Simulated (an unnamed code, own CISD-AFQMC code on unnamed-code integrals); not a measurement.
CF2, SMILES `F[C]F` (excited triplet) (charge 0, multiplicity 3). This triplet is an excited state, 2.48 eV above the relaxed singlet at the level composite: frozen-core CCSD(T) with HF/cc-pVQZ and the correlation energy extrapolated as X^-3 from cc-pVTZ and cc-pVQZ, plus CCSDT(Q) minus CCSD(T) in cc-pVDZ // PBE0-D3(BJ)/def2-TZVP (unnamed code).

Cartesian coordinates (Å):
SMILES: F[C]F
```xyz
3

F      1.1304    -0.2194     0.0000
C     -0.0001     0.4395     0.0000
F     -1.1303    -0.2200     0.0000
```
Charge 0, spin multiplicity 3.

Frozen-core correlation energies in cc-pVDZ at a geometry from PBE0-D3(BJ)/def2-TZVP, on an HF energy of -236.62176 Ha (<S^2> = 2.01). Wave-function levels are from the unnamed code, the walk from an own CISD-AFQMC code on the unnamed code integrals (time step 0.005/Ha, trial state from CCSD amplitudes, largest double 0.03).

| level | correlation energy (mHa) |
|---|---|
| MP2 | -452.1 |
| CCSD | -464.6 |
| CCSD(T) | -473.6 |
| CCSDT(Q) | -475.4 |

What correlation energy does phaseless AFQMC give, and where does it lie among these levels?

-474.6 ± 0.4 mHa (one standard error). AFQMC minus each level: MP2 -22.6 mHa, CCSD -10.0 mHa, CCSD(T) -1.0 mHa, CCSDT(Q) +0.7 mHa.
